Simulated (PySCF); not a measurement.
## Exercise with solution: entropy of an ideal gas

BeF, SMILES [F][Be+], charge +1.

Coordinates come from a PBE-D3(BJ)/def2-TZVPD optimisation. The multiplicity is an assumed one; other spin states were not compared.

PBE-D3(BJ)/def2-TZVPD in PySCF gives the harmonic wavenumbers 1381 cm⁻¹ and the rotational temperature 2.2432 K. The molar mass is 28.01 g/mol, the symmetry number 1, the spin multiplicity 1.

**Question.** Work out the entropy at 298.15 K and 1 atm in the rigid-rotor, harmonic-oscillator model.

**Answer.** 
Translation (Sackur–Tetrode at 1 atm): S = R[1.5 ln M + 2.5 ln T − 1.16487] = 150.3 J/(mol K).
Rotation: q = T/(σ θ) = 133, S = R[ln q + 1] = 49.0 J/(mol K).
Vibration: with u = 1.4388 ν/T, each mode gives R[u/(e^u − 1) − ln(1 − e^−u)]:
```
ν (cm⁻¹)  modes     u  S (J/(mol K))
--------  -----  ----  -------------
1381          1  6.66           0.08
```
These are all the modes. Sum 0.1 J/(mol K).
Spin: R ln 1 = 0.0 J/(mol K).
Total 199.4 J/(mol K); the program's own thermochemistry gives 199.4. Translation makes up 75 % and vibration 0 %. Anharmonicity, hindered rotation and orbital degeneracy are left out.
